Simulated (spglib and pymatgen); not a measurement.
```cif
data_Al8Bi8Cl32Te8
_chemical_formula_sum 'Al8 Bi8 Te8 Cl32'
_space_group_name_H-M_alt 'I-4'
_space_group_IT_number 82
_space_group_name_Hall 'I -4'
_cell_length_a 12.58518
_cell_length_b 12.58518
_cell_length_c 11.73097
_cell_angle_alpha 90.000
_cell_angle_beta 90.000
_cell_angle_gamma 90.000
loop_
_atom_site_label
_atom_site_type_symbol
_atom_site_symmetry_multiplicity
_atom_site_Wyckoff_symbol
_atom_site_fract_x
_atom_site_fract_y
_atom_site_fract_z
_atom_site_occupancy
Al1 Al 8 g 0.07324 0.30046 0.03945 1
Bi1 Bi 8 g 0.05648 0.16215 0.37547 1
Te1 Te 8 g 0.05439 0.15534 0.63574 1
Cl1 Cl 8 g 0.14721 0.38846 0.17737 1
Cl2 Cl 8 g 0.31753 0.20412 0.39688 1
Cl3 Cl 8 g 0.04909 0.14255 0.11234 1
Cl4 Cl 8 g 0.36392 0.07475 0.01742 1
```

**Question.** With the formal charges Al +3, Bi +3, Te -2, Cl -1, give the electrostatic site potentials and the Ewald energy per formula unit.

**Answer.** Ewald energy -102.62 eV per AlBiTeCl4 (-9901 kJ/mol). Potentials: Al (8g) -24.14 V, Bi (8g) -19.47 V, Te (8g) 15.75 V, Cl (8g at 0.147, 0.388, 0.177) 12.74 V, Cl (8g at 0.318, 0.204, 0.397) 9.87 V, Cl (8g at 0.049, 0.143, 0.112) 10.36 V, Cl (8g at 0.364, 0.075, 0.017) 9.92 V (zero of potential: the cell average). This is the point-charge term alone, without repulsion, polarisation or covalency.

Coordinates from mp-628665 of the Materials Project (computed, not measured). (spglib and pymatgen; tolerance 0.01 Å.)
